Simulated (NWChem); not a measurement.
C4H5F; SMILES F[C@H]1C=CC1

```xyz
10

F      0.0475     1.6999     0.2678
C      0.0335     0.5075    -0.4415
C      1.0452    -0.5397    -0.0354
C      0.1028    -1.4525     0.2419
C     -1.0688    -0.5172    -0.0122
H      0.0230     0.7618    -1.5086
H      2.1309    -0.5443    -0.0353
H      0.1410    -2.5042     0.5131
H     -1.7947    -0.8111    -0.7808
H     -1.6044    -0.1897     0.8849
```
Atoms are numbered in this order, from 1.

Computed with NWChem. All runs use the structure optimised with B3LYP/6-31G* (spherical d). Level r2SCAN/def2-SVP: energy and gradient on several grids; changes count from the extra-fine grid, which is no exact limit either.

Question: Which is the coarsest grid (xcoarse; coarse; xfine; fine; medium) from which on the energy stays within 50 μHa and each gradient component within 100 μHa/bohr of xfine?

Answer: fine.
| grid | size of the energy change (μHa) | largest change of a gradient component (μHa/bohr) | time, medium = 1 (rough) |
|---|---|---|---|
| xcoarse | 8000 | 4000 | about 1 |
| coarse | 800 | 200 | about 1 |
| medium | 100 | 100 | about 1 |
| fine | 10 | < 30 | about 1 |
| xfine | < 10 | < 30 | 3 |
